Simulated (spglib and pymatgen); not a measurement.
# In2Hg5Te8 in I-4m2

```cif
data_Hg10In4Te16
_chemical_formula_sum 'In4 Hg10 Te16'
_space_group_name_H-M_alt 'I-4m2'
_space_group_IT_number 119
_space_group_name_Hall 'I -4 -2'
_cell_length_a 9.16088
_cell_length_b 9.16088
_cell_length_c 12.77709
_cell_angle_alpha 90.000
_cell_angle_beta 90.000
_cell_angle_gamma 90.000
loop_
_atom_site_label
_atom_site_type_symbol
_atom_site_symmetry_multiplicity
_atom_site_Wyckoff_symbol
_atom_site_fract_x
_atom_site_fract_y
_atom_site_fract_z
_atom_site_occupancy
In1 In 4 e 0.00000 0.00000 0.24617 1
Hg1 Hg 2 d 0.50000 0.00000 0.25000 1
Hg2 Hg 8 g 0.22702 0.22702 0.00000 1
Te1 Te 8 i 0.00000 0.27064 0.14188 1
Te2 Te 8 i 0.24848 0.00000 0.38037 1
```

Problem. Describe the stacking of atomic layers parallel to (100) and the surface mesh of an ideal cut.

Solution. Surface mesh 9.161 Å × 12.777 Å, angle 90.0°, area 117.05 Å². The stacking repeats (up to a lateral shift) every 4.580 Å. Layers (atoms within 0.1 Å grouped), per mesh:

```json
[
 {"layer": "1", "height (Å)": "0.00", "atoms": "Hg In2 Te4", "gap to next (Å)": "2.09"},
 {"layer": "2", "height (Å)": "2.09", "atoms": "Hg2 Te", "gap to next (Å)": "0.20"},
 {"layer": "3", "height (Å)": "2.29", "atoms": "Te2", "gap to next (Å)": "0.20"},
 {"layer": "4", "height (Å)": "2.49", "atoms": "Te Hg2", "gap to next (Å)": "2.09"}
]
```

Structure: Materials Project mp-1212052, relaxed with DFT. Analysis: spglib and pymatgen, 0.01 Å.
